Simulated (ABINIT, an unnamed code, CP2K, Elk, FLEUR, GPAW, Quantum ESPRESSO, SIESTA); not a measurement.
One structure in several programs: BeTe (F-43m, 2 atoms in the cell)

Self-consistent single point.

```xyz
2
Lattice="0.0000 2.8150 2.8150 2.8150 0.0000 2.8150 2.8150 2.8150 0.0000" Properties=species:S:1:pos:R:3 pbc="T T T"
Be     0.0000     0.0000     0.0000
Te     1.4075     1.4075     1.4075
```

Shared settings, as the unnamed code writes them: kpoints.mp_grid.grid = 5 5 5; scf.occupations.method = fermi_dirac; scf.occupations.width = 0.01 eV. Potentials and cutoffs stand in the table.

| code | model | pressure (GPa) | gap on the mesh (eV) | cutoff |
|---|---|---|---|---|
| SIESTA | LDA PW92, numerical atomic orbitals DZP, PseudoDojo LDA standard norm-conserving potentials (rewritten from UPF to PSML) | -6.08 | 2.151 | grid 300 Ry |
| GPAW | LDA (Perdew-Wang 92), GPAW PAW datasets LDA (gpaw-data 1.0.1) | -2.23 | 2.008 | 800 eV |
| FLEUR | LDA (Perdew-Zunger), all-electron FLAPW (FLEUR), scalar-relativistic valence | – | 2.003 | Kmax 4.5 1/bohr |
| unnamed code | LDA (PW92), default PAW files made with PBE | -2.28 | 2.008 | default |
| Elk | LDA (PW92), all-electron FP-LAPW, Elk's shipped species files, APW+lo basis with extra local orbitals | – | 2.006 | rgkmax 7.5 |
| ABINIT | LDA (PW92), norm-conserving pseudopotentials (PseudoDojo nc-sr-04 LDA standard) | -2.29 | 2.013 | 44 Ha |
| Quantum ESPRESSO | LDA (PZ), GBRV 1.5 ultrasoft (LDA) pseudopotentials | -2.17 | 1.959 | 40 Ry |
| CP2K | LDA (Pade form), GPW, DZVP-MOLOPT-SR-GTH basis, GTH-PADE potentials (GTH_POTENTIALS) | -1.55 | 2.560 | grid 600 Ry |

A dash marks a value that a program does not give, or that is left out as unsure.

Gaps are read on the mesh.

On the unnamed code's run: spin-orbit coupling is off.

The spread over the programs that give each value: pressure within 4.53 GPa; gap on the mesh within 0.601 eV.

SIESTA and CP2K use small atom-centred bases, whose incompleteness enters pressures, forces and empty levels differently from a plane-wave cutoff. FLEUR and Elk treat all electrons, but the usual bases taken here (sphere radii, linearisation, local orbitals, empty states) were not tested for convergence, so the values are no reference for the others. The unnamed code's pressure is given at a fixed set of plane waves, as the other plane-wave codes print theirs. The same LDA comes in different parametrisations, which differ slightly. In the pressure, SIESTA (by 3.83) lies more than 1 GPa from the median of the plane-wave programs. In the gap, SIESTA (by 0.143) and CP2K (by 0.552) lie more than 0.12 eV from the median of the plane-wave programs.

The starting cell has typed, rounded lattice constants, without a prior relaxation at this level.

Keys are those of the unnamed code.
